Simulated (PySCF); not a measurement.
Gas-phase reaction: 6 C3H6 (cyclic) → C6H6 + 3 C4H10 (n-butane)

Method: PySCF energies (xtb for GFN2) plus ideal-gas RRHO corrections (1 bar). 'Table' is the NASA 1993 thermochemical table (part measured, part estimated). † marks an energy on the PBE0/def2-TZVP geometry and frequencies; other levels use their own. MP2 and CCSD(T) freeze the core. 6-31G* has spherical d functions here. All species are closed-shell singlets. B3LYP is the form with VWN-RPA correlation. MP2 isn't extrapolated to the basis-set limit. CCSD(T) isn't extrapolated to the basis-set limit.

```tsv
level	ΔH°(298 K), kJ
table	-614.3
B3LYP/6-31G*	?
B3LYP/def2-TZVP†	?
CCSD(T)/def2-SVP†	-630.8
GFN2-xTB	-467.6
HF/6-31G*	-624.8
HF/def2-TZVP†	-609.6
M06-2X/def2-TZVP†	-539.5
MP2/def2-SVP†	-623.8
MP2/def2-TZVPP†	-615.8
PBE0/def2-SVP†	?
LDA/def2-TZVP†	?
```

Q: Some entries are withheld; supply them.

A: 
- B3LYP/6-31G*, ΔH°(298 K), kJ: -635.7
- B3LYP/def2-TZVP†, ΔH°(298 K), kJ: -606.5
- PBE0/def2-SVP†, ΔH°(298 K), kJ: -583.3
- LDA/def2-TZVP†, ΔH°(298 K), kJ: -608.7
